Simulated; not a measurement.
A thermal frame of Li2O (antifluorite type), a model cell with F and charge-balancing vacancies on random sites, cell Li62O30F2, started from the crystal [in the run: it stayed crystalline; mean temperature 1367 K (target 1300 K); density 1.78 g/cm³, volume +12 % from the start crystal's], from MD with r2SCAN at 1300 K. All values below come from r2SCAN (plane waves, PAW).

```yaml
plane_wave_cutoff: 500 eV
k-points: Γ only
Fermi-Dirac width: 0.112 eV
spin: not polarised; no spin-orbit coupling
```

A check of the k-sampling: on the last frame of the same run a denser mesh moved the r2SCAN forces by 0.002 eV/Å rms, the static pressure by -0.01 GPa and the free energy by -1 meV/atom.

```xyz
94
Lattice="9.6005 0.0000 0.0000 0.0000 9.6005 0.0000 0.0000 0.0000 9.6005" Properties=species:S:1:pos:R:3:forces:R:3 pbc="T T T"
Li    1.7719    3.2076    4.2413  -1.270   0.993  -1.674
Li    1.5886    1.0573    4.1096   0.052   0.122  -0.004
Li    1.5703    0.7250    1.6919  -1.467   0.470  -0.724
Li    1.5051    3.3666    1.8548   0.064  -0.402   0.008
Li    3.7122    3.1564    1.5431   0.663   0.252   0.490
Li    6.5579    0.9416    1.8870  -0.766  -0.228   0.716
Li    4.4575    0.6025    3.9947  -0.606   0.840  -0.380
Li    4.0186    3.5005    3.7955   0.330  -0.839   0.488
O     0.1632   -0.2112    0.1422   1.140  -1.539   2.268
O     0.6180    1.9038    2.6921  -1.729   0.431   1.172
F     2.6282   -0.1021    2.9008   0.201  -0.214   0.520
O     2.3929    2.1917    0.6835   1.044  -0.761  -1.450
Li    1.2696    3.3903    9.2384   0.199  -0.522  -0.754
Li    1.5098    0.9233    8.8720  -1.002   0.154  -0.071
Li    1.7546    1.1007    6.4956  -2.622   0.368   0.218
Li    1.4227    3.3976    6.3372   0.105  -0.091   0.833
Li    3.9157    3.3706    6.4045  -0.080  -1.219  -0.338
Li    3.4962    0.6138    6.1964   1.892   0.165   0.213
Li    3.5576    0.9604   11.2727   1.735  -0.013  -0.194
Li    3.4369    2.7456    8.8007   0.386  -0.077  -0.215
O     0.3257    0.0557    5.1922   0.440  -1.653   0.172
O     0.2747    1.8358    7.7740   0.540   2.479  -0.777
O     2.3190   -0.2705    7.5528   2.034  -0.297   0.300
O     2.7344    2.2377    5.1660   0.173  -1.262   1.550
Li    1.4024    8.1941    4.3287   0.262  -0.516  -0.399
Li    1.2328    5.4889    3.9062   1.418   0.498  -0.489
Li    0.9854    5.8507    1.1500   0.344   0.652   1.404
Li   -1.1299    8.0807    1.9466   0.430  -0.330   0.130
Li    3.2555    8.0995    1.8819   0.800  -0.440  -0.235
Li    3.7756    5.4362    1.2316  -0.538   0.566   1.373
Li    3.7654    5.8722    3.9262  -1.129  -0.668  -0.330
Li    4.4890    7.6138    4.6365  -1.430   0.602   1.029
O     0.0452    4.3987    0.5645   0.715   0.515   0.131
O     0.2210    6.9356    2.9345  -0.430  -0.320  -0.225
O     2.8095    4.5447    2.6485  -0.462  -0.079   0.854
F     2.3140    6.8285    0.2648   0.572  -0.885   0.732
Li    1.5939    8.2537    9.0219  -0.937   0.168  -0.123
Li    1.4468    5.7848    8.6784   0.257  -0.274  -0.657
Li    0.9065    5.7292    6.4139   0.647   0.353   0.170
Li    0.9464    8.4354    6.7491  -0.059   0.454   0.077
Li    3.3327    7.7206    6.8923  -0.127   0.179   0.013
Li    3.2613    5.4730    6.4819   1.535   1.384  -1.526
Li    3.8268    4.9111    8.7156   0.762   1.085  -0.705
Li    3.8267    9.9612    8.7928  -0.290   0.243  -0.368
O     0.2452    4.4885    5.1737  -0.347  -0.164   0.135
O     0.2796    6.8783    7.8913  -1.260   0.270  -1.324
O     2.4970    4.5683    7.5899  -1.449  -1.785   1.412
O     2.7817    6.8421    5.3067  -0.497   0.105  -0.049
Li    6.2095    3.1763    4.4482  -0.224   0.189  -1.035
Li    6.5135    0.8815    4.6576   0.453   0.067  -0.478
Li    6.3282    0.8610   -0.6369   0.119  -0.986  -0.361
Li    6.4562    3.1075    1.6228  -0.418  -0.402   1.064
Li    8.8791    3.4027    1.9455  -0.276  -0.646   0.140
Li    8.8024    0.7132    1.3518   0.115   1.018  -0.257
Li    9.0943    0.5724    3.7063  -0.163   0.766  -0.117
Li    8.3849    3.1811    4.4162   0.370   0.500  -0.445
O     4.4369   -0.6314    0.6082   0.164   0.789   0.127
O     5.1109    1.9987    2.7936  -0.191  -0.210   0.059
O     7.5001   -0.2764    3.2964   0.176   0.252  -1.438
O     7.3656    1.7821    0.3526   0.303   1.227   1.813
Li    5.8598    3.0756    9.2169   0.669  -0.927  -1.202
Li    6.1312    0.9860    6.8809  -0.225  -0.276  -0.779
Li    6.1212    3.2517    6.8685   0.650   0.433  -0.611
Li    8.6967    3.0478    6.6787  -0.558   0.037   0.860
Li    8.3208    0.8352    6.2953   1.108  -0.168   0.356
Li    8.8471    0.6659    8.6659  -0.991   0.624  -0.828
Li    8.7948    2.9340    9.1273  -1.201   0.157  -0.463
O     5.2189   -0.2776    5.5436  -1.028  -0.128  -1.355
O     4.8241    2.0738    7.6715  -0.085  -0.273   1.496
O     7.5290   -0.1580    7.7309  -1.085  -1.371  -0.706
O     7.1945    2.3448    5.6623   1.560  -1.805  -0.418
Li    6.1879    8.3084    4.0561   0.990  -0.560   0.028
Li    6.0612    5.6692    3.4675   0.953  -0.114   1.520
Li    6.1627    5.2746    1.4534  -0.059  -0.304  -0.214
Li    5.8605    7.8565    1.5363  -0.493  -0.320  -0.011
Li    8.4763    8.1160    4.3930  -0.058   0.220  -0.041
Li    8.4859    5.6641    1.8839  -0.826  -0.210  -1.102
Li    8.8840    5.8983    3.9460  -1.751  -0.865   1.434
O     4.8417    4.1921    0.4720   0.409   0.659  -0.270
O     4.8663    7.0160    3.0416   0.463   0.033  -0.773
O     7.3679    4.2688    2.8764   0.414   0.531  -0.281
O     7.0011    6.5269    0.6491   1.507   1.380   0.081
Li    4.9600    7.9166    8.8767   0.517  -0.869   0.580
Li    6.1368    5.3329    8.7291   0.788   0.998   0.008
Li    5.7866    5.6039    6.1605   0.760   0.763   0.619
Li    5.8029    7.9873    6.6129   1.373  -0.143   0.257
Li    8.3227    7.7257    6.8333  -0.650   0.296  -0.406
Li    8.1668    5.2888    6.2564  -0.494   0.044  -0.409
Li    8.6753    5.5817    8.6421  -0.536  -0.693   0.812
Li    8.3220    8.0002    8.9230   0.221   0.571   0.729
O     5.1758    4.2144    5.3599  -2.013   1.032  -0.615
O     5.1180    6.5461    7.7476  -1.587   0.221  -1.216
O     7.5251    4.3839    7.7367  -0.058  -0.051   0.035
O     7.2568    6.9002    5.2480   0.643  -0.259   0.418
```

* **free energy on this k-sampling (the code's own zero, frozen cores included)**: -31481.2 eV
* **static pressure (no kinetic part)**: -2.98 GPa
* **rms force component**: 0.814 eV/Å
* **largest force**: 2.97 eV/Å on atom 9
* **Kohn-Sham gap at the supercell's Γ point**: 3.97 eV

Static stress tensor (GPa, compression positive):
```
-3.42   0.27   0.06
 0.27  -3.30   0.63
 0.06   0.63  -2.22
```
